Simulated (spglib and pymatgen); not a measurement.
Space group Fm-3m (No. 225); a = 12.8211 Å, b = 12.8211 Å, c = 12.8211 Å, α = 90.00°, β = 90.00°, γ = 90.00°

| atom | site | symmetry | x | y | z |
|---|---|---|---|---|---|
| K | 4b | m-3m | 0.5000 | 0.5000 | 0.5000 |
| Cs | 8c | -43m | 0.2500 | 0.2500 | 0.2500 |
| Y | 4a | m-3m | 0.0000 | 0.0000 | 0.0000 |
| I | 24e | 4m.m | 0.0000 | 0.0000 | 0.2360 |

Q: Which lines does a powder of this crystal give with Cu Kα radiation (λ = 1.54184 Å)?

A: Simulated powder pattern, Cu Kα, λ = 1.54184 Å (kinematic, ideal powder, no thermal factors, no anomalous dispersion; the 30 strongest lines at most, above 1 %, up to 2θ = 90°):

```json
[
 {"2θ (°)": "11.96", "d (Å)": "7.402", "I/Imax (%)": "8.6", "hkl": "(111)"},
 {"2θ (°)": "13.81", "d (Å)": "6.411", "I/Imax (%)": "6.2", "hkl": "(200)"},
 {"2θ (°)": "19.58", "d (Å)": "4.533", "I/Imax (%)": "7.2", "hkl": "(220)"},
 {"2θ (°)": "24.04", "d (Å)": "3.701", "I/Imax (%)": "100", "hkl": "(222)"},
 {"2θ (°)": "27.83", "d (Å)": "3.205", "I/Imax (%)": "87", "hkl": "(400)"},
 {"2θ (°)": "31.20", "d (Å)": "2.867", "I/Imax (%)": "2.5", "hkl": "(420)"},
 {"2θ (°)": "34.26", "d (Å)": "2.617", "I/Imax (%)": "2.8", "hkl": "(422)"},
 {"2θ (°)": "36.41", "d (Å)": "2.467", "I/Imax (%)": "6.3", "hkl": "(511)+(333)"},
 {"2θ (°)": "39.77", "d (Å)": "2.266", "I/Imax (%)": "64", "hkl": "(440)"},
 {"2θ (°)": "41.68", "d (Å)": "2.167", "I/Imax (%)": "2.4", "hkl": "(531)"},
 {"2θ (°)": "42.30", "d (Å)": "2.137", "I/Imax (%)": "1.3", "hkl": "(442)+(600)"},
 {"2θ (°)": "44.70", "d (Å)": "2.027", "I/Imax (%)": "2.3", "hkl": "(620)"},
 {"2θ (°)": "47.01", "d (Å)": "1.933", "I/Imax (%)": "45", "hkl": "(622)"},
 {"2θ (°)": "49.24", "d (Å)": "1.851", "I/Imax (%)": "22", "hkl": "(444)"},
 {"2θ (°)": "50.86", "d (Å)": "1.795", "I/Imax (%)": "4.3", "hkl": "(551)+(711)"},
 {"2θ (°)": "53.48", "d (Å)": "1.713", "I/Imax (%)": "2.2", "hkl": "(642)"},
 {"2θ (°)": "55.01", "d (Å)": "1.669", "I/Imax (%)": "3.1", "hkl": "(553)+(731)"},
 {"2θ (°)": "57.51", "d (Å)": "1.603", "I/Imax (%)": "10", "hkl": "(800)"},
 {"2θ (°)": "58.97", "d (Å)": "1.566", "I/Imax (%)": "1.6", "hkl": "(733)"},
 {"2θ (°)": "62.76", "d (Å)": "1.480", "I/Imax (%)": "1.3", "hkl": "(555)+(751)"},
 {"2θ (°)": "63.23", "d (Å)": "1.471", "I/Imax (%)": "17", "hkl": "(662)"},
 {"2θ (°)": "65.07", "d (Å)": "1.433", "I/Imax (%)": "27", "hkl": "(840)"},
 {"2θ (°)": "66.43", "d (Å)": "1.407", "I/Imax (%)": "1.8", "hkl": "(911)+(753)"},
 {"2θ (°)": "70.00", "d (Å)": "1.344", "I/Imax (%)": "1.4", "hkl": "(931)"},
 {"2θ (°)": "72.19", "d (Å)": "1.309", "I/Imax (%)": "19", "hkl": "(844)"},
 {"2θ (°)": "76.92", "d (Å)": "1.239", "I/Imax (%)": "5.2", "hkl": "(951)+(773)"},
 {"2θ (°)": "77.35", "d (Å)": "1.234", "I/Imax (%)": "12", "hkl": "(10 2 2)+(666)"},
 {"2θ (°)": "80.30", "d (Å)": "1.196", "I/Imax (%)": "2.0", "hkl": "(953)"},
 {"2θ (°)": "85.73", "d (Å)": "1.133", "I/Imax (%)": "6.0", "hkl": "(880)"},
 {"2θ (°)": "86.98", "d (Å)": "1.120", "I/Imax (%)": "3.4", "hkl": "(955)+(11 3 1)"}
]
```

The structure is the DFT-relaxed one (GGA, GGA+U or r2SCAN) of Materials Project entry mp-1112687. By spglib and pymatgen, symprec 0.01 Å.
